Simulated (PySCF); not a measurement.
Gas-phase reaction: Al₂H₆ + C₄H₈ (isobutene) ⇌ 2 AlH(CH₃)₂

Method: PySCF energies plus ideal-gas RRHO corrections (1 bar). † marks an energy on the PBE0/def2-TZVP geometry and frequencies; other levels use their own. CCSD(T) freezes the core. 6-31G* has spherical d functions here. All species are closed-shell singlets. B3LYP is the form with VWN-RPA correlation. Methyl groups turn as free rotors in AlH(CH₃)₂. Al₂H₆, AlH(CH₃)₂: computed as isolated molecules; such fragments, hydroxides, amides, oligomers or adducts are transient or little studied in the gas. CCSD(T) isn't extrapolated to the basis-set limit. The harmonic model lacks anharmonicity and excited electronic states, which grow with temperature; levels with a mode under 35 cm⁻¹ are left out. Internal rotation in C₄H₈ (isobutene) is treated as a harmonic vibration of one conformer, which makes the entropy rough.

ΔH° and ΔS° at 298 K: B3LYP/6-31G* -82 kJ, 56 J/K; BLYP/def2-TZVP† -94 kJ, 57 J/K; CCSD(T)/def2-SVP† -51 kJ, 57 J/K; HF/def2-TZVP† -76 kJ, 57 J/K; M06-2X/def2-TZVP† -111 kJ, 57 J/K; PBE/def2-SVP -77 kJ, 57 J/K.

### Question
With the heat capacities included, give log10 K (1 bar) at 500, 1000, 1200, 1600, 2000 K from B3LYP/6-31G*, BLYP/def2-TZVP†, CCSD(T)/def2-SVP†, HF/def2-TZVP†, M06-2X/def2-TZVP†, PBE/def2-SVP.

### Answer
```json
[
 {"T (K)": "500", "B3LYP/6-31G*": "11.5", "BLYP/def2-TZVP†": "12.8", "CCSD(T)/def2-SVP†": "8.3", "HF/def2-TZVP†": "11.0", "M06-2X/def2-TZVP†": "14.6", "PBE/def2-SVP": "11.1"},
 {"T (K)": "1000", "B3LYP/6-31G*": "7.0", "BLYP/def2-TZVP†": "7.8", "CCSD(T)/def2-SVP†": "5.5", "HF/def2-TZVP†": "6.9", "M06-2X/def2-TZVP†": "8.7", "PBE/def2-SVP": "6.9"},
 {"T (K)": "1200", "B3LYP/6-31G*": "6.2", "BLYP/def2-TZVP†": "6.9", "CCSD(T)/def2-SVP†": "5.0", "HF/def2-TZVP†": "6.1", "M06-2X/def2-TZVP†": "7.6", "PBE/def2-SVP": "6.1"},
 {"T (K)": "1600", "B3LYP/6-31G*": "5.2", "BLYP/def2-TZVP†": "5.7", "CCSD(T)/def2-SVP†": "4.3", "HF/def2-TZVP†": "5.1", "M06-2X/def2-TZVP†": "6.2", "PBE/def2-SVP": "5.1"},
 {"T (K)": "2000", "B3LYP/6-31G*": "4.4", "BLYP/def2-TZVP†": "4.9", "CCSD(T)/def2-SVP†": "3.8", "HF/def2-TZVP†": "4.4", "M06-2X/def2-TZVP†": "5.3", "PBE/def2-SVP": "4.4"}
]
```
